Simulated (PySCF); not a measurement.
Gas-phase reaction: GeH3F + HF = GeH4 + 2 F

Energies from PySCF (xtb for GFN2), thermal terms from the rigid-rotor harmonic-oscillator model, ideal gas at 1 bar. † marks an energy on the PBE0/def2-TZVP geometry and frequencies; other levels use their own. CCSD(T) freezes the core. Open shells (unrestricted): F (multiplicity 2); the rest are closed-shell singlets. GFN2 has no spin-polarisation term. Spin-orbit splitting is ignored; it lowers the true energy and changes the entropy of F. Ge: all electrons, no relativistic terms. CCSD(T) isn't extrapolated to the basis-set limit.

```
level                ΔH°(298 K), kJ
-------------------  --------------
CCSD(T)/def2-SVP†               665
CCSD(T)/def2-TZVPP†               …
GFN2-xTB                          …
PBE/def2-TZVP†                    …
PBE0/def2-QZVP†                   …
PBE0/def2-TZVP                  712
LDA/def2-TZVP†                  879
ωB97M-V/def2-TZVP†              726
ωB97X-V/def2-TZVP†              723
```

Q: Some entries are withheld; supply them.

A: 
- CCSD(T)/def2-TZVPP†, ΔH°(298 K), kJ: 719
- GFN2-xTB, ΔH°(298 K), kJ: 676
- PBE/def2-TZVP†, ΔH°(298 K), kJ: 756
- PBE0/def2-QZVP†, ΔH°(298 K), kJ: 722
